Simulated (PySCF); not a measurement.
Gas-phase reaction: 2 H2CSiH2 + 2 H + C4H8 (cis-2-butene) = 2 (CH3)3Si

Computed with PySCF and rigid-rotor harmonic-oscillator thermochemistry at 1 bar. † marks an energy on the PBE0/def2-TZVP geometry and frequencies; other levels use their own. MP2 freezes the core. 6-31G* has spherical d functions here. Open shells (unrestricted): H (multiplicity 2), (CH3)3Si (multiplicity 2); the rest are closed-shell singlets. H2CSiH2, (CH3)3Si: computed as isolated molecules; such fragments, hydroxides, amides, oligomers or adducts are transient or little studied in the gas. MP2 isn't extrapolated to the basis-set limit.

ωB97X-V/def2-TZVP† gives ΔH°(298 K) = -786 kJ.

Question: What do MP2/def2-SVP†, HF/6-31G*, LDA/def2-TZVP† give?

Answer: MP2/def2-SVP†: -721 kJ; HF/6-31G*: -732 kJ; LDA/def2-TZVP†: -820 kJ. For scale, ΔH°(298 K) is -786 kJ at this level, -765 kJ at ωB97M-V/def2-TZVP†, and runs from -820 to -572 kJ over the 19 levels computed.
